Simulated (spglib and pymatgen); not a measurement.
Space group I4/mmm (No. 139); a = 3.0924 Å, b = 3.0924 Å, c = 6.9875 Å, α = 90.00°, β = 90.00°, γ = 90.00°

| atom | site | symmetry | x | y | z |
|---|---|---|---|---|---|
| Be | 4d | -4m2 | 0.0000 | 0.5000 | 0.2500 |
| Be | 2b | 4/mmm | 0.0000 | 0.0000 | 0.5000 |
| Co | 2a | 4/mmm | 0.0000 | 0.0000 | 0.0000 |

Question: How many optical modes are there at Γ, of which symmetry, and which show in IR and Raman spectra?

Answer: Point group 4/mmm, 4 atoms in the primitive cell, 12 modes. Γ = B1g + Eg + 3A2u + 3Eu. Acoustic: A2u + Eu. IR active: 2A2u + 2Eu. Raman active: B1g + Eg. Silent: none. (Labels as in phonopy's character tables, standard setting.)

Question: State what symmetry allows for the dielectric, piezoelectric and elastic tensors.

Answer: 
```
Item                                                                                    Value
------------------------  -------------------------------------------------------------------
Point group                                                                             4/mmm
Centre of inversion                                                                       yes
Chiral (Sohncke) group                                                                     no
Spontaneous polarisation                                                            forbidden
Dielectric tensor                                       2 independent; non-zero ε11, ε22, ε33
Piezoelectric tensor                                                                 all zero
Elastic tensor            6 independent; non-zero C11, C12, C13, C22, C23, C33, C44, C55, C66
```

(Cartesian frame: a along x, b in the xy plane; Voigt indices.)

Coordinates from mp-1183423 of the Materials Project (computed, not measured). By spglib and pymatgen, symprec 0.01 Å.
